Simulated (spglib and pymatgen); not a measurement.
```yaml
crystal:
  lattice:
    - [0.00000, 4.85416, 7.34893]
    - [4.49986, 0.00000, 7.34893]
    - [4.49986, 4.85416, 0.00000]
  atoms:
    - { symbol: Rb, position: [0.25000, 0.25000, 0.25000] }
    - { symbol: Rb, position: [0.75000, 0.75000, 0.75000] }
    - { symbol: Rb, position: [0.72039, 0.27961, 0.72039] }
    - { symbol: Rb, position: [0.27961, 0.72039, 0.27961] }
    - { symbol: P, position: [0.85288, 0.85288, 0.14712] }
    - { symbol: P, position: [0.14712, 0.14712, 0.85288] }
    - { symbol: P, position: [0.72044, 0.13328, 0.27956] }
    - { symbol: P, position: [0.27956, 0.86672, 0.72044] }
    - { symbol: P, position: [0.13328, 0.72044, 0.86672] }
    - { symbol: P, position: [0.86672, 0.27956, 0.13328] }
```

Give the reciprocal lattice vectors (with 2π) and the volume of the Brillouin zone.

rows in 1/Å:
```
-0.6982   0.6472   0.4275
 0.6982  -0.6472   0.4275
 0.6982   0.6472  -0.4275
```

Zone volume 0.7726 Å⁻³.

How many irreducible k-points remain of a Γ-centred 6×6×6 mesh, with time reversal?

46 of 216.

Coordinates from mp-2079 of the Materials Project (computed, not measured). Worked out with spglib and pymatgen to 0.01 Å.
